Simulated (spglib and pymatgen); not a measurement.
**TmAl$_{2}$ in Fd-3m**

Space group Fd-3m, origin choice 1 (No. 227); a = b = c = 7.7514 Å, α = β = γ = 90.00°

```
atom  site  symmetry       x       y       z
----  ----  --------  ------  ------  ------
Tm      8b      -43m  0.5000  0.5000  0.5000
Al     16c      .-3m  0.1250  0.1250  0.1250
```

Task: Decompose the zone-centre vibrations into irreducible representations and say which are IR or Raman active.

Result: Point group m-3m, 6 atoms in the primitive cell, 18 modes. Γ = T2g + A2u + Eu + 3T1u + T2u. Acoustic: T1u. IR active: 2T1u. Raman active: T2g. Silent: A2u + Eu + T2u. (Labels as in phonopy's character tables, standard setting.)

The structure is the DFT-relaxed one (GGA, GGA+U or r2SCAN) of Materials Project entry mp-858. (spglib and pymatgen; tolerance 0.01 Å.)
